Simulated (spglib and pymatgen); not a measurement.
## Tb2Si3Pd in P6₃/mmc

```cif
data_Pd4Si12Tb8
_chemical_formula_sum 'Tb8 Si12 Pd4'
_space_group_name_H-M_alt 'P63/mmc'
_space_group_IT_number 194
_space_group_name_Hall '-P 6c 2c'
_cell_length_a 8.22976
_cell_length_b 8.22976
_cell_length_c 7.93038
_cell_angle_alpha 90.000
_cell_angle_beta 90.000
_cell_angle_gamma 120.000
loop_
_atom_site_label
_atom_site_type_symbol
_atom_site_symmetry_multiplicity
_atom_site_Wyckoff_symbol
_atom_site_fract_x
_atom_site_fract_y
_atom_site_fract_z
_atom_site_occupancy
Tb1 Tb 6 h 0.51168 0.02336 0.25000 1
Tb2 Tb 2 b 0.00000 0.00000 0.25000 1
Si1 Si 12 k 0.16545 0.33089 0.00259 1
Pd1 Pd 4 f 0.33333 0.66667 0.04345 1
```

### Question
What layers does a cut along (001) meet, and what is the surface unit cell?

### Answer
Surface mesh 8.230 Å × 8.230 Å, angle 120.0°, area 58.65 Å². The stacking repeats (up to a lateral shift) every 7.930 Å. Layers (atoms within 0.1 Å grouped), per mesh:

```csv
layer,height (Å),atoms,gap to next (Å)
1,0.00,Tb4,1.64
2,1.64,Pd,0.34
3,1.98,Si6,0.34
4,2.33,Pd,1.64
5,3.97,Tb4,1.64
6,5.60,Pd,0.34
7,5.95,Si6,0.34
8,6.29,Pd,1.64
```

Structure: Materials Project mp-1208531, relaxed with DFT. Analysis: spglib and pymatgen, 0.01 Å.
